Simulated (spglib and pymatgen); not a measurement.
**Pr$_{2}$Sn$_{3}$ in P-1**

```cif
data_Pr8Sn12
_chemical_formula_sum 'Pr8 Sn12'
_space_group_name_H-M_alt 'P-1'
_space_group_IT_number 2
_space_group_name_Hall '-P 1'
_cell_length_a 6.49028
_cell_length_b 8.61402
_cell_length_c 11.26857
_cell_angle_alpha 107.495
_cell_angle_beta 96.832
_cell_angle_gamma 100.078
loop_
_atom_site_label
_atom_site_type_symbol
_atom_site_symmetry_multiplicity
_atom_site_Wyckoff_symbol
_atom_site_fract_x
_atom_site_fract_y
_atom_site_fract_z
_atom_site_occupancy
Pr1 Pr 2 i 0.33040 0.03480 0.74520 1
Pr2 Pr 2 i 0.95910 0.25370 0.05440 1
Pr3 Pr 2 i 0.55620 0.43070 0.33560 1
Pr4 Pr 2 i 0.12850 0.75060 0.38060 1
Sn1 Sn 2 i 0.04780 0.35150 0.38150 1
Sn2 Sn 2 i 0.35200 0.16480 0.49700 1
Sn3 Sn 2 i 0.43810 0.16540 0.05300 1
Sn4 Sn 2 i 0.32840 0.60030 0.13630 1
Sn5 Sn 2 i 0.22470 0.40690 0.86500 1
Sn6 Sn 2 i 0.17910 0.04210 0.22360 1
```

**Question.** Do the factor-group analysis of the Γ-point phonons.

**Answer.** Point group -1, 20 atoms in the primitive cell, 60 modes. Γ = 30Ag + 30Au. Acoustic: 3Au. IR active: 27Au. Raman active: 30Ag. Silent: none. (Labels as in phonopy's character tables, standard setting.)

**Question.** State what symmetry allows for the dielectric, piezoelectric and elastic tensors.

**Answer.** 
| Quantity | Value |
|---|---|
| Point group | -1 |
| Centre of inversion | yes |
| Chiral (Sohncke) group | no |
| Spontaneous polarisation | forbidden |
| Dielectric tensor | 6 independent; non-zero ε11, ε22, ε33, ε23, ε13, ε12 |
| Piezoelectric tensor | all zero |
| Elastic tensor | 21 independent; non-zero C11, C12, C13, C14, C15, C16, C22, C23, C24, C25, C26, C33, C34, C35, C36, C44, C45, C46, C55, C56, C66 |

(Cartesian frame: a along x, b in the xy plane; Voigt indices.)

Coordinates from mp-1209336 of the Materials Project (computed, not measured). (spglib and pymatgen; tolerance 0.01 Å.)
